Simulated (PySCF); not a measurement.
Gas-phase reaction: 2 SiH3 = Si2H6

Energies from PySCF, thermal terms from the rigid-rotor harmonic-oscillator model, ideal gas at 1 bar. † marks an energy on the PBE0/def2-TZVP geometry and frequencies; other levels use their own. 6-31G* has spherical d functions here. Open shells (unrestricted): SiH3 (multiplicity 2); the rest are closed-shell singlets. B3LYP is the form with VWN-RPA correlation. The harmonic model lacks anharmonicity and excited electronic states, which grow with temperature; levels with a mode under 35 cm⁻¹ are left out. Internal rotation in Si2H6 is treated as a harmonic vibration of one conformer, which makes the entropy rough.

ΔH° and ΔS° at 298 K: B3LYP/6-31G* -298 kJ, -160 J/K; B3LYP/def2-TZVP† -297 kJ, -160 J/K; BLYP/def2-TZVP† -288 kJ, -160 J/K.

Q: With the heat capacities included, give log10 K (1 bar) at 600, 1200, 1400, 1800, 2500 K from B3LYP/6-31G*, B3LYP/def2-TZVP†, BLYP/def2-TZVP†.

A: 
| T (K) | B3LYP/6-31G* | B3LYP/def2-TZVP† | BLYP/def2-TZVP† |
|---|---|---|---|
| 600 | 17.6 | 17.5 | 16.7 |
| 1200 | 4.8 | 4.8 | 4.4 |
| 1400 | 3.0 | 3.0 | 2.7 |
| 1800 | 0.7 | 0.7 | 0.5 |
| 2500 | -1.5 | -1.5 | -1.7 |
